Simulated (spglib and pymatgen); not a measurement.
## Sr2NdCu3(PbO4)2: a form to analyse

The cell below is in an arbitrary setting: basis, origin, orientation and order of atoms are not standard.

```
Sr2NdCu3(PbO4)2
1.0
   -4.75115   -14.08486    -7.18488
  -11.83502   -11.82308    -2.77151
   -4.90288     2.09101     1.22447
Cu Nd O Pb Sr
3 1 8 2 2
Direct
  0.30845   0.84932   0.25684
  0.30845   0.24049   0.36567
  0.30845   0.45815   0.14801
  0.30845   0.34932   0.75684
  0.80845   0.94715   0.15901
  0.30845   0.60092   0.00524
  0.80845   0.94715   0.65901
  0.80845   0.75149   0.35467
  0.30845   0.09772   0.50844
  0.80845   0.75149   0.85467
  0.30845   0.73340   0.37276
  0.30845   0.96524   0.14092
  0.30845   0.96223   0.64393
  0.30845   0.73641   0.86975
  0.30845   0.57194   0.53422
  0.30845   0.12670   0.97946
```

**Question.** Determine the space group and list the independent atoms.

**Answer.** Tetragonal, point group 4/mmm, Pearson symbol tP16; the primitive cell holds 16 atoms. Sites, in one of the equivalent choices of origin:

Space group P4/mmm (No. 123); a = b = 3.867 Å, c = 16.051 Å, α = β = γ = 90.00°

```
atom  site  symmetry       x       y       z
----  ----  --------  ------  ------  ------
Sr      2g       4mm  0.0000  0.0000  0.2226
Nd      1a     4/mmm  0.0000  0.0000  0.0000
Cu      2h       4mm  0.5000  0.5000  0.1088
Cu      1b     4/mmm  0.0000  0.0000  0.5000
Pb      2h       4mm  0.5000  0.5000  0.3871
O       2g       4mm  0.0000  0.0000  0.3841
O       4i      2mm.  0.0000  0.5000  0.0978
O       2h       4mm  0.5000  0.5000  0.2516
```

Structure: Materials Project mp-653811, relaxed with DFT. By spglib and pymatgen, symprec 0.01 Å.
